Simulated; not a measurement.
Input (HF/3-21G): The .json file is the Basis Set Exchange's 3-21G.

Input for the program:
```yaml
crystal:
  periodic: [false, false, false]
  atoms:
    - {symbol: O, position_ang: [-0.84351706, -0.25991522, -1.18946056]}
    - {symbol: O, position_ang: [-0.78987664, -0.25027648, 0.34254900]}
    - {symbol: N, position_ang: [0.39039209, 0.11878993, 0.86813982]}
    - {symbol: O, position_ang: [1.29180062, 0.40625051, 0.08728922]}
basis:
  gaussian:
    orbitals: 3-21G.json
hamiltonian:
  xc: {name: HF}
total_charge: -1
phonons: {temperatures: {t_min: 298.15, t_max: 298.15, t_step: 100}}
```

Output:

```
Functional definition: HF
integrals: 0.00 GiB planned
423 factors; integrals over basis functions are off by at most 6.5e-5 eV
mean field: 0.06 GiB planned
mean field evaluation 1: about -7536.8426 eV, gradient 5.2e1 eV
mean field evaluation 2: about -7536.8496 eV, gradient 5.2e1 eV
mean field evaluation 4: about -7543.6026 eV, gradient 6.0e0 eV
mean field evaluation 8: about -7543.9235 eV, gradient 2.6e-1 eV
mean field -7543.92295230 eV, -277.2340550423 hartree, gradient 1.1e-5 eV, S^2 0.000000; 0 other end points of the search recorded, 0 dependent functions left out
the calculation of the forces begins
reference -7543.92295230 eV, -277.2340550423 hartree; 16, 16 occupied and 20, 20 virtual orbitals, 423 factors
these checks for a lower state are left out or cut short: stability, starts, cluster_reference, orbital_swaps, neighbouring_geometries, increment
integrals: 0.00 GiB planned
423 factors; integrals over basis functions are off by at most 6.5e-5 eV
mean field: 0.06 GiB planned
mean field evaluation 16: about -7543.9229 eV, gradient 6.8e-2 eV
mean field -7543.92294054 eV, -277.2340546104 hartree, gradient 1.4e-6 eV, S^2 0.000000; 0 other end points of the search recorded, 0 dependent functions left out
the calculation of the forces begins
reference -7543.92294054 eV, -277.2340546104 hartree; 16, 16 occupied and 20, 20 virtual orbitals, 423 factors
these checks for a lower state are left out or cut short: stability, starts, cluster_reference, orbital_swaps, neighbouring_geometries, increment
integrals: 0.00 GiB planned
423 factors; integrals over basis functions are off by at most 6.5e-5 eV
mean field: 0.06 GiB planned
mean field -7543.92294090 eV, -277.2340546234 hartree, gradient 1.9e-6 eV, S^2 0.000000; 0 other end points of the search recorded, 0 dependent functions left out
the calculation of the forces begins
reference -7543.92294090 eV, -277.2340546234 hartree; 16, 16 occupied and 20, 20 virtual orbitals, 423 factors
these checks for a lower state are left out or cut short: stability, starts, cluster_reference, orbital_swaps, neighbouring_geometries, increment
integrals: 0.00 GiB planned
423 factors; integrals over basis functions are off by at most 6.6e-5 eV
mean field: 0.06 GiB planned
mean field evaluation 32: about -7543.9229 eV, gradient 3.4e-6 eV
mean field -7543.92291861 eV, -277.2340538045 hartree, gradient 1.8e-6 eV, S^2 0.000000; 0 other end points of the search recorded, 0 dependent functions left out
the calculation of the forces begins
reference -7543.92291861 eV, -277.2340538045 hartree; 16, 16 occupied and 20, 20 virtual orbitals, 423 factors
these checks for a lower state are left out or cut short: stability, starts, cluster_reference, orbital_swaps, neighbouring_geometries, increment
integrals: 0.00 GiB planned
423 factors; integrals over basis functions are off by at most 6.4e-5 eV
mean field: 0.06 GiB planned
mean field -7543.92291895 eV, -277.2340538167 hartree, gradient 1.8e-6 eV, S^2 0.000000; 0 other end points of the search recorded, 0 dependent functions left out
the calculation of the forces begins
reference -7543.92291895 eV, -277.2340538167 hartree; 16, 16 occupied and 20, 20 virtual orbitals, 423 factors
these checks for a lower state are left out or cut short: stability, starts, cluster_reference, orbital_swaps, neighbouring_geometries, increment
integrals: 0.00 GiB planned
423 factors; integrals over basis functions are off by at most 6.5e-5 eV
mean field: 0.06 GiB planned
mean field -7543.92284625 eV, -277.2340511450 hartree, gradient 1.8e-6 eV, S^2 0.000000; 0 other end points of the search recorded, 0 dependent functions left out
the calculation of the forces begins
reference -7543.92284625 eV, -277.2340511450 hartree; 16, 16 occupied and 20, 20 virtual orbitals, 423 factors
these checks for a lower state are left out or cut short: stability, starts, cluster_reference, orbital_swaps, neighbouring_geometries, increment
integrals: 0.00 GiB planned
423 factors; integrals over basis functions are off by at most 6.5e-5 eV
mean field: 0.06 GiB planned
mean field -7543.92284673 eV, -277.2340511627 hartree, gradient 1.8e-6 eV, S^2 0.000000; 0 other end points of the search recorded, 0 dependent functions left out
the calculation of the forces begins
reference -7543.92284673 eV, -277.2340511627 hartree; 16, 16 occupied and 20, 20 virtual orbitals, 423 factors
these checks for a lower state are left out or cut short: stability, starts, cluster_reference, orbital_swaps, neighbouring_geometries, increment
integrals: 0.00 GiB planned
423 factors; integrals over basis functions are off by at most 6.4e-5 eV
mean field: 0.06 GiB planned
mean field evaluation 64: about -7543.9229 eV, gradient 1.8e-6 eV
mean field -7543.92289854 eV, -277.2340530667 hartree, gradient 1.8e-6 eV, S^2 0.000000; 0 other end points of the search recorded, 0 dependent functions left out
the calculation of the forces begins
reference -7543.92289854 eV, -277.2340530667 hartree; 16, 16 occupied and 20, 20 virtual orbitals, 423 factors
these checks for a lower state are left out or cut short: stability, starts, cluster_reference, orbital_swaps, neighbouring_geometries, increment
integrals: 0.00 GiB planned
423 factors; integrals over basis functions are off by at most 6.6e-5 eV
mean field: 0.06 GiB planned
mean field -7543.92289829 eV, -277.2340530574 hartree, gradient 1.8e-6 eV, S^2 0.000000; 0 other end points of the search recorded, 0 dependent functions left out
the calculation of the forces begins
reference -7543.92289829 eV, -277.2340530574 hartree; 16, 16 occupied and 20, 20 virtual orbitals, 423 factors
these checks for a lower state are left out or cut short: stability, starts, cluster_reference, orbital_swaps, neighbouring_geometries, increment
integrals: 0.00 GiB planned
423 factors; integrals over basis functions are off by at most 6.5e-5 eV
mean field: 0.06 GiB planned
mean field -7543.92280708 eV, -277.2340497055 hartree, gradient 1.8e-6 eV, S^2 0.000000; 0 other end points of the search recorded, 0 dependent functions left out
the calculation of the forces begins
reference -7543.92280708 eV, -277.2340497055 hartree; 16, 16 occupied and 20, 20 virtual orbitals, 423 factors
these checks for a lower state are left out or cut short: stability, starts, cluster_reference, orbital_swaps, neighbouring_geometries, increment
integrals: 0.00 GiB planned
423 factors; integrals over basis functions are off by at most 6.5e-5 eV
mean field: 0.06 GiB planned
mean field -7543.92280597 eV, -277.2340496650 hartree, gradient 1.8e-6 eV, S^2 0.000000; 0 other end points of the search recorded, 0 dependent functions left out
the calculation of the forces begins
reference -7543.92280597 eV, -277.2340496650 hartree; 16, 16 occupied and 20, 20 virtual orbitals, 423 factors
these checks for a lower state are left out or cut short: stability, starts, cluster_reference, orbital_swaps, neighbouring_geometries, increment
integrals: 0.00 GiB planned
423 factors; integrals over basis functions are off by at most 6.5e-5 eV
mean field: 0.06 GiB planned
mean field -7543.92285926 eV, -277.2340516233 hartree, gradient 1.9e-6 eV, S^2 0.000000; 0 other end points of the search recorded, 0 dependent functions left out
the calculation of the forces begins
reference -7543.92285926 eV, -277.2340516233 hartree; 16, 16 occupied and 20, 20 virtual orbitals, 423 factors
these checks for a lower state are left out or cut short: stability, starts, cluster_reference, orbital_swaps, neighbouring_geometries, increment
integrals: 0.00 GiB planned
423 factors; integrals over basis functions are off by at most 6.5e-5 eV
mean field: 0.06 GiB planned
mean field evaluation 96: about -7543.9139 eV, gradient 2.4e-1 eV
mean field -7543.92286030 eV, -277.2340516614 hartree, gradient 1.8e-6 eV, S^2 0.000000; 0 other end points of the search recorded, 0 dependent functions left out
the calculation of the forces begins
reference -7543.92286030 eV, -277.2340516614 hartree; 16, 16 occupied and 20, 20 virtual orbitals, 423 factors
these checks for a lower state are left out or cut short: stability, starts, cluster_reference, orbital_swaps, neighbouring_geometries, increment
integrals: 0.00 GiB planned
423 factors; integrals over basis functions are off by at most 6.5e-5 eV
mean field: 0.06 GiB planned
mean field -7543.92281748 eV, -277.2340500878 hartree, gradient 1.8e-6 eV, S^2 0.000000; 0 other end points of the search recorded, 0 dependent functions left out
the calculation of the forces begins
reference -7543.92281748 eV, -277.2340500878 hartree; 16, 16 occupied and 20, 20 virtual orbitals, 423 factors
these checks for a lower state are left out or cut short: stability, starts, cluster_reference, orbital_swaps, neighbouring_geometries, increment
integrals: 0.00 GiB planned
423 factors; integrals over basis functions are off by at most 6.5e-5 eV
mean field: 0.06 GiB planned
mean field -7543.92281787 eV, -277.2340501020 hartree, gradient 1.8e-6 eV, S^2 0.000000; 0 other end points of the search recorded, 0 dependent functions left out
the calculation of the forces begins
reference -7543.92281787 eV, -277.2340501020 hartree; 16, 16 occupied and 20, 20 virtual orbitals, 423 factors
these checks for a lower state are left out or cut short: stability, starts, cluster_reference, orbital_swaps, neighbouring_geometries, increment
integrals: 0.00 GiB planned
423 factors; integrals over basis functions are off by at most 6.5e-5 eV
mean field: 0.06 GiB planned
mean field -7543.92290533 eV, -277.2340533161 hartree, gradient 1.8e-6 eV, S^2 0.000000; 0 other end points of the search recorded, 0 dependent functions left out
the calculation of the forces begins
reference -7543.92290533 eV, -277.2340533161 hartree; 16, 16 occupied and 20, 20 virtual orbitals, 423 factors
these checks for a lower state are left out or cut short: stability, starts, cluster_reference, orbital_swaps, neighbouring_geometries, increment
integrals: 0.00 GiB planned
423 factors; integrals over basis functions are off by at most 6.5e-5 eV
mean field: 0.06 GiB planned
mean field evaluation 128: about -7543.9229 eV, gradient 3.6e-2 eV
mean field -7543.92290427 eV, -277.2340532775 hartree, gradient 1.8e-6 eV, S^2 0.000000; 0 other end points of the search recorded, 0 dependent functions left out
the calculation of the forces begins
reference -7543.92290427 eV, -277.2340532775 hartree; 16, 16 occupied and 20, 20 virtual orbitals, 423 factors
Total energy: -7543.92295230 eV, -277.2340550423 hartree
Atom 0 at    -0.843517    -0.259915    -1.189461 Å, force    -0.000056    -0.000018    -0.000051 eV/Å
Atom 1 at    -0.789877    -0.250276     0.342549 Å, force     0.000066     0.000021     0.000021 eV/Å
Atom 2 at     0.390392     0.118790     0.868140 Å, force     0.000260     0.000083    -0.000255 eV/Å
Atom 3 at     1.291801     0.406251     0.087289 Å, force    -0.000269    -0.000086     0.000285 eV/Å
Dipole moment:     0.223575     0.068384     0.422327 e Å
Vibrations: 323.30 334.09 759.70 878.79 1074.56 1474.10 cm⁻¹, zero-point energy 0.300324 eV
```

The blocks after the first are displaced geometries, from whose forces the wavenumbers follow.

The dipole moment of an ion depends on the origin.
